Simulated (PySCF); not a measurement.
Gas-phase reaction: 5 AlCl₂NH₂ = 3 AlCl₃.NH₃ + AlH + AlCl + N₂

Energies from PySCF, thermal terms from the rigid-rotor harmonic-oscillator model, ideal gas at 1 bar. † marks an energy on the PBE0/def2-TZVP geometry and frequencies. MP2 freezes the core. All species are closed-shell singlets. B3LYP is the form with VWN-RPA correlation. Adducts (AlCl₃.NH₃) have no counterpoise correction, and HF, PBE, BLYP, B3LYP and PBE0 lack dispersion. AlCl₂NH₂: computed as isolated molecules; such fragments, hydroxides, amides, oligomers or adducts are transient or little studied in the gas. MP2 isn't extrapolated to the basis-set limit.

MP2/def2-SVP† gives ΔH°(298 K) = 211 kJ.

Q: What do B3LYP/def2-TZVP†, PBE0/def2-QZVP†, MP2/def2-TZVPP† give?

A: B3LYP/def2-TZVP†: 299 kJ; PBE0/def2-QZVP†: 322 kJ; MP2/def2-TZVPP†: 307 kJ. For scale, ΔH°(298 K) is 211 kJ at this level, 269 kJ at ωB97M-V/def2-TZVP†, and runs from 137 to 768 kJ over the 19 levels computed.
